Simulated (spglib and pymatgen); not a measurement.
KLiCoO2: a form to analyse

Space group C2/m (No. 12); a = 10.907 Å, b = 3.389 Å, c = 8.366 Å, α = 90.00°, β = 120.58°, γ = 90.00°

| atom | site | symmetry | x | y | z |
|---|---|---|---|---|---|
| K | 4i | m | 0.1645 | 0.0000 | 0.1275 |
| Li | 4i | m | 0.3397 | 0.0000 | 0.5552 |
| Co | 4i | m | 0.0389 | 0.0000 | 0.6787 |
| O | 4i | m | 0.4619 | 0.0000 | 0.1965 |
| O | 4i | m | 0.1645 | 0.0000 | 0.5642 |

Problem. Compute the powder pattern for Cu Kα radiation (λ = 1.54184 Å).

Solution. Simulated powder pattern, Cu Kα, λ = 1.54184 Å (kinematic, ideal powder, no thermal factors, no anomalous dispersion; the 30 strongest lines at most, above 1 %, up to 2θ = 90°):

```csv
2θ (°),d (Å),I/Imax (%),hkl
12.29,7.203,14,(001)
16.48,5.380,43,(-2 0 1)
18.90,4.695,43,(200)
24.72,3.601,20,(002)
27.99,3.188,100,(110)
32.09,2.789,49,(-2 0 3)
32.62,2.745,12,(111)
33.31,2.690,14,(-4 0 2)
33.60,2.667,56,(-4 0 1)
34.19,2.622,19,(-1 1 2)
36.30,2.475,46,(-3 1 1)
37.56,2.395,12,(-4 0 3)
38.47,2.340,53,(202)
40.92,2.205,49,(112)
43.08,2.100,24,(-1 1 3)
43.12,2.098,49,(-3 1 3)
46.38,1.958,9.1,(401)
51.25,1.783,13,(-5 1 1)
51.45,1.776,9.0,(113)+(-3 1 4)
54.13,1.694,26,(020)
54.74,1.677,10,(-6 0 4)
54.82,1.675,12,(312)
56.59,1.626,30,(-5 1 4)
64.33,1.448,12,(-2 2 3)
65.23,1.430,14,(-4 2 1)
65.92,1.417,9.4,(313)
66.45,1.407,15,(-1 1 5)
66.75,1.401,16,(-7 1 2)
68.28,1.374,8.9,(-7 1 4)
68.35,1.372,15,(222)
```

Coordinates from mp-753408 of the Materials Project (computed, not measured). (spglib and pymatgen; tolerance 0.01 Å.)
